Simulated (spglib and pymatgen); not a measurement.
# SnP in I4mm

Space group I4mm (No. 107); a = b = 3.8407 Å, c = 6.0701 Å, α = β = γ = 90.00°

| atom | site | symmetry | x | y | z |
|---|---|---|---|---|---|
| Sn | 2a | 4mm | 0.0000 | 0.0000 | 0.0006 |
| P | 2a | 4mm | 0.0000 | 0.0000 | 0.5714 |

All Sn atoms are moved by 0.15 Å along [110], the rest is kept.

Q: Which space group has the crystal after this change?

A: Monoclinic, point group m (order 2, from 8), Pearson symbol mS4. (No energy is implied.) Sites in one of the equivalent settings:

Space group Cm (No. 8); a = b = 5.432 Å, c = 4.073 Å, α = γ = 90.00°, β = 131.82°

| atom | site | symmetry | x | y | z |
|---|---|---|---|---|---|
| Sn | 2a | m | 0.0270 | 0.0000 | 0.9988 |
| P | 2a | m | 0.4286 | 0.0000 | 0.8572 |

The structure is the DFT-relaxed one (GGA, GGA+U or r2SCAN) of Materials Project entry mp-7526. By spglib and pymatgen, symprec 0.01 Å.
